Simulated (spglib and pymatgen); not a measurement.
Space group P2₁/c (No. 14); a = 5.796 Å, b = 5.818 Å, c = 10.024 Å, α = γ = 90.00°, β = 125.08°

```json
[
 {"atom": "Sr", "site": "4e", "symmetry": "1", "x": "0.2433", "y": "0.0292", "z": "0.2491"},
 {"atom": "Tm", "site": "2b", "symmetry": "-1", "x": "0.5000", "y": "0.5000", "z": "0.5000"},
 {"atom": "Ru", "site": "2c", "symmetry": "-1", "x": "0.0000", "y": "0.0000", "z": "0.5000"},
 {"atom": "O", "site": "4e", "symmetry": "1", "x": "0.7657", "y": "0.2958", "z": "0.0353"},
 {"atom": "O", "site": "4e", "symmetry": "1", "x": "0.1661", "y": "0.2716", "z": "0.4642"},
 {"atom": "O", "site": "4e", "symmetry": "1", "x": "0.3041", "y": "0.4854", "z": "0.2366"}
]
```

**Question.** Compute the powder pattern for Cu Kα radiation (λ = 1.54184 Å).

**Answer.** Simulated powder pattern, Cu Kα, λ = 1.54184 Å (kinematic, ideal powder, no thermal factors, no anomalous dispersion; the 30 strongest lines at most, above 1 %, up to 2θ = 90°):

```csv
2θ (°),d (Å),I/Imax (%),hkl
18.70,4.746,4.0,(011)
21.64,4.106,16,(-1 1 1)
21.67,4.102,7.4,(002)
30.73,2.909,33,(020)
30.76,2.906,67,(111)
30.86,2.898,100,(-1 1 3)+(-2 0 2)
44.11,2.053,38,(-2 2 2)
44.16,2.051,20,(004)
54.66,1.679,12,(131)
54.72,1.677,21,(-1 3 3)+(202)
54.76,1.676,15,(-3 1 1)
54.76,1.676,14,(024)
54.94,1.671,15,(-3 1 5)
54.96,1.671,6.7,(-2 0 6)
64.01,1.455,5.0,(040)
64.08,1.453,11,(222)
64.29,1.449,5.3,(-4 0 4)
64.30,1.449,11,(-2 2 6)
72.74,1.300,5.0,(-2 4 2)
72.77,1.300,5.3,(-3 3 1)
72.85,1.298,5.9,(115)
72.93,1.297,5.3,(-3 3 5)
72.94,1.297,5.4,(-4 2 4)
73.00,1.296,5.9,(-1 1 7)
81.05,1.186,4.8,(044)
89.10,1.099,6.0,(242)+(-1 5 3)
89.18,1.098,3.8,(420)
89.33,1.097,4.0,(-5 1 3)
89.57,1.094,4.1,(-5 1 7)
89.61,1.094,4.1,(-3 1 9)
```

The structure is the DFT-relaxed one (GGA, GGA+U or r2SCAN) of Materials Project entry mp-542767. Analysis: spglib and pymatgen, 0.01 Å.
